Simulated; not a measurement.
Worked example: self-consistent single point of a (110) slab of GaP (cut from a parent of space group no. 216; 12 atoms in the cell) in the unnamed code.

Level of theory: PBE (plane waves, PAW; the unnamed code).

```
CELL_PARAMETERS angstrom
      5.46635     0.00000     0.00000
      0.00000     3.86529     0.00000
      0.00000     0.00000    23.66320
ATOMIC_POSITIONS crystal
  Ga 0.00000 0.25000 0.37749
  Ga 0.50000 0.75000 0.29582
  Ga 0.00000 0.25000 0.54084
  Ga 0.50000 0.75000 0.45916
  Ga 0.00000 0.25000 0.70418
  Ga 0.50000 0.75000 0.62251
  P  0.25000 0.25000 0.29582
  P  0.75000 0.75000 0.37749
  P  0.25000 0.25000 0.45916
  P  0.75000 0.75000 0.54084
  P  0.25000 0.25000 0.62251
  P  0.75000 0.75000 0.70418
```

Reference input (self-consistent single point, DFT, PBE, plane waves, default PAW files): basis.ecutwfc = 30.9 Ry; kpoints.mp_grid.grid = 3 5 1; hamiltonian.xc = pbe; hamiltonian.pseudopotentials = {kind: paw} (the program's default PAW files); scf.occupations.method = fermi_dirac; scf.occupations.width = 0.0015 Ry. This run's input differs from it in these lines:

Input for the unnamed code:
```diff
@@ -20,3 +20,3 @@
 basis:
-  ecutwfc: 30.9 Ry
+  ecutwfc: 21.7 Ry
 kpoints:
```

Log, with long lists cut:

```
SCF iter   1: F=—  HF=-27232.839857 eV  |F-HF|=—  |Δ(HF+E_count)|=         —  Δρ=2.27e-3  dr2=5.16e-2  ethr=1.77e-3  ⟨swp⟩=8.5  Hψ=1846  notcnv=0  defer=7
all-band conjugate gradients solve this SCF's bands
preconditioner: auto → Resta (q_TF=auto, 2.113 Å⁻¹)
SCF iter   2: F=—  HF=-27232.797530 eV  |F-HF|=—  |Δ(HF+E_count)|=   4.23e-2  Δρ=2.67e-3  dr2=2.78e-2  ethr=4.78e-5  ⟨swp⟩=3.2  Hψ=868  notcnv=0  defer=32
   [... lines left out ...]
SCF iter   6: F=—  HF=-27232.798059 eV  |F-HF|=—  |Δ(HF+E_count)|=   7.41e-4  Δρ=3.80e-5  dr2=9.48e-6  ethr=7.65e-8  ⟨swp⟩=2.5  Hψ=724  notcnv=0  defer=32
SCF iter   7: F=—  HF=-27232.798069 eV  |F-HF|=—  |Δ(HF+E_count)|=   9.83e-6  Δρ=1.25e-5  dr2=1.08e-6  ethr=8.78e-9  ⟨swp⟩=2.0  Hψ=688  notcnv=0  defer=32
SCF iter   8: F=—  HF=-27232.798069 eV  |F-HF|=—  |Δ(HF+E_count)|=   7.59e-8  Δρ=4.24e-6  dr2=1.04e-7  ethr=1.00e-9  ⟨swp⟩=2.0  Hψ=688  notcnv=0  defer=32
SCF iter   9: F=-27232.798069 eV  HF=-27232.798069 eV  |F-HF|=1.62e-8  |Δ(HF+E_count)|=   4.03e-8  Δρ=1.19e-6  dr2=8.82e-9  ethr=9.26e-11  ⟨swp⟩=13.5  Hψ=1906  notcnv=0
SCF 1 converged in 9 iterations: F = -27232.798069 eV  dr2 = 8.82e-9
Free energy (F): -27232.798069 eV
Internal energy: -27232.798069 eV  (E = F + TS)
E sigma→0 (E₀):  -27232.798069 eV
Fermi energy:    1.221346 eV
--- Forces (eV/Å), atoms counted from 1 ---
  atom   1  Ga     0.27163925     0.00000000     0.14533805
  atom   2  Ga    -1.20192233     0.00000000     1.33834005
  atom   3  Ga    -0.19374287    -0.00000000    -0.12408438
  atom   4  Ga    -0.19374287     0.00000000     0.12408438
  atom   5  Ga    -1.20192233    -0.00000000    -1.33834005
  atom   6  Ga     0.27163925     0.00000000    -0.14533805
  atom   7  P      0.35618179    -0.00000000    -1.38821232
  atom   8  P      0.66363663    -0.00000000    -0.55318896
  atom   9  P      0.10420461     0.00000000     0.16172907
   [... lines left out ...]
  atom  12  P      0.35618179     0.00000000     1.38821232
--- Stress (GPa, compression-positive) ---
       -0.125384      -0.000000       0.000000
       -0.000000       0.110101       0.000000
        0.000000       0.000000       0.743054
  P = ⅓ Tr σ = 0.2426 GPa (2.426 kbar)
  The stress holds the Pulay correction. Without it, at fixed plane waves, as pw.x and ABINIT print it: P = -3.1454 GPa
```

The run converged in 9 iterations. Against the reference run the free energy rises by 96.2 meV/atom, the largest force hardly changes (1.794 to 1.799 eV/Å) and the gap on the mesh moves little (0.732 to 0.739 eV).

The starting cell has typed, rounded lattice constants, without a prior relaxation at this level. The slab is cut from that crystal, and its faces are unrelaxed. Its lattice was rescaled by up to half a per cent. Spin polarisation is off, though cut faces can carry moments; a gap of a slab can lie between surface states. Forces in this geometry exceed 1 eV/Å. The cutoff lies below the one recommended for these files.
